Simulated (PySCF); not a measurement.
Gas-phase reaction: 2 SiSe + 4 SiF₃ + 3 O₂ ⇌ 2 SeF₆ + 2 Si₃O₃

Energies from PySCF, thermal terms from the rigid-rotor harmonic-oscillator model, ideal gas at 1 bar. † marks an energy on the PBE0/def2-TZVP geometry and frequencies; other levels use their own. CCSD(T) freezes the core. 6-31G* has spherical d functions here. Open shells (unrestricted): SiF₃ (multiplicity 2), O₂ (multiplicity 3); the rest are closed-shell singlets. Se: all electrons, no relativistic terms. Si₃O₃: computed as isolated molecules; such fragments, hydroxides, amides, oligomers or adducts are transient or little studied in the gas. CCSD(T) isn't extrapolated to the basis-set limit.

CCSD(T)/def2-SVP† gives ΔH°(298 K) = 61 kJ.

**Question.** What do PBE0/def2-SVP†, HF/6-31G*, PBE/def2-SVP give?

**Answer.** PBE0/def2-SVP†: -28 kJ; HF/6-31G*: 620 kJ; PBE/def2-SVP: -95 kJ. For scale, ΔH°(298 K) is 61 kJ at this level, -263 kJ at ωB97M-V/def2-TZVP†, and runs from -1471 to 620 kJ over the 19 levels computed.
